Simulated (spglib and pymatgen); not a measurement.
Space group P-43m (No. 215); a = b = c = 6.3636 Å, α = β = γ = 90.00°

```
atom  site  symmetry       x       y       z
----  ----  --------  ------  ------  ------
Sn      1a      -43m  0.0000  0.0000  0.0000
I       4e       .3m  0.2438  0.2438  0.2438
```

Problem. Decompose the zone-centre vibrations into irreducible representations and say which are IR or Raman active.

Solution. Point group -43m, 5 atoms in the primitive cell, 15 modes. Γ = A1 + E + T1 + 3T2. Acoustic: T2. IR active: 2T2. Raman active: A1 + E + 2T2. Silent: T1. (Labels as in phonopy's character tables, standard setting.)

Structure: Materials Project mp-571436, relaxed with DFT. (spglib and pymatgen; tolerance 0.01 Å.)
